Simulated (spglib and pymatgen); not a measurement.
Space group Pna2₁ (No. 33); a = 9.9597 Å, b = 8.3716 Å, c = 5.0206 Å, α = β = γ = 90.00°

```json
[
 {"atom": "Be", "site": "4a", "symmetry": "1", "x": "0.1432", "y": "0.8747", "z": "0.4682"},
 {"atom": "Tl", "site": "4a", "symmetry": "1", "x": "0.4533", "y": "0.1432", "z": "0.4784"},
 {"atom": "As", "site": "4a", "symmetry": "1", "x": "0.1672", "y": "0.0753", "z": "0.9679"},
 {"atom": "O", "site": "4a", "symmetry": "1", "x": "0.2924", "y": "0.2022", "z": "0.0667"},
 {"atom": "O", "site": "4a", "symmetry": "1", "x": "0.1941", "y": "0.0292", "z": "0.6384"},
 {"atom": "O", "site": "4a", "symmetry": "1", "x": "0.0167", "y": "0.1695", "z": "0.0186"},
 {"atom": "O", "site": "4a", "symmetry": "1", "x": "0.1793", "y": "0.9023", "z": "0.1529"}
]
```

Problem. How many optical modes are there at Γ, of which symmetry, and which show in IR and Raman spectra?

Solution. Point group mm2, 28 atoms in the primitive cell, 84 modes. Γ = 21A1 + 21A2 + 21B1 + 21B2. Acoustic: A1 + B1 + B2. IR active: 20A1 + 20B1 + 20B2. Raman active: 20A1 + 21A2 + 20B1 + 20B2. Silent: none. (Labels as in phonopy's character tables, standard setting.)

Problem. State what symmetry allows for the dielectric, piezoelectric and elastic tensors.

Solution. 
```
Item                                                                                   Result
------------------------  -------------------------------------------------------------------
Point group                                                                               mm2
Centre of inversion                                                                        no
Chiral (Sohncke) group                                                                     no
Spontaneous polarisation                                                allowed, components z
Dielectric tensor                                       3 independent; non-zero ε11, ε22, ε33
Piezoelectric tensor                          5 independent; non-zero d15, d24, d31, d32, d33
Elastic tensor            9 independent; non-zero C11, C12, C13, C22, C23, C33, C44, C55, C66
```

(Cartesian frame: a along x, b in the xy plane; Voigt indices.)

Coordinates from mp-1227475 of the Materials Project (computed, not measured). By spglib and pymatgen, symprec 0.01 Å.
